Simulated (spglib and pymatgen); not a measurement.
Simulated powder pattern, Cu Kα, λ = 1.54184 Å (kinematic, ideal powder, no thermal factors, no anomalous dispersion; the 14 strongest lines at most, above 1 %, up to 2θ = 90°):

```tsv
2θ (°)	I/Imax (%)
28.72	100
29.00	60
29.93	36
30.43	45
30.78	27
31.45	30
32.31	20
32.56	53
33.23	31
33.71	57
33.88	46
34.34	19
48.18	16
51.15	18
```

**Question.** To which candidate does the pattern belong?
(A) Tb3Pr, P-6m2 (No. 187), a = b = 3.6739 Å, c = 11.5923 Å, α = β = 90.00°, γ = 120.00°
(B) SnSe, Pnma (No. 62), a = 11.9859 Å, b = 4.2993 Å, c = 4.2789 Å, α = β = γ = 90.00°
(C) Pr5Sn4, Pnma (No. 62), a = 8.3489 Å, b = 16.1789 Å, c = 8.5435 Å, α = β = γ = 90.00°
(D) PmPr3, I4/mmm (No. 139), a = b = 5.2535 Å, c = 10.4431 Å, α = β = γ = 90.00°

**Answer.** C, Pr5Sn4, Pnma (No. 62), a = 8.3489 Å, b = 16.1789 Å, c = 8.5435 Å, α = β = γ = 90.00°

Other candidates: Tb3Pr, DFT-relaxed, Materials Project mp-1217621; SnSe, DFT-relaxed, Materials Project mp-1179336; PmPr3, DFT-relaxed, Materials Project mp-1186635.

The structure is the DFT-relaxed one (GGA, GGA+U or r2SCAN) of Materials Project entry mp-1196361. Analysis: spglib and pymatgen, 0.01 Å.
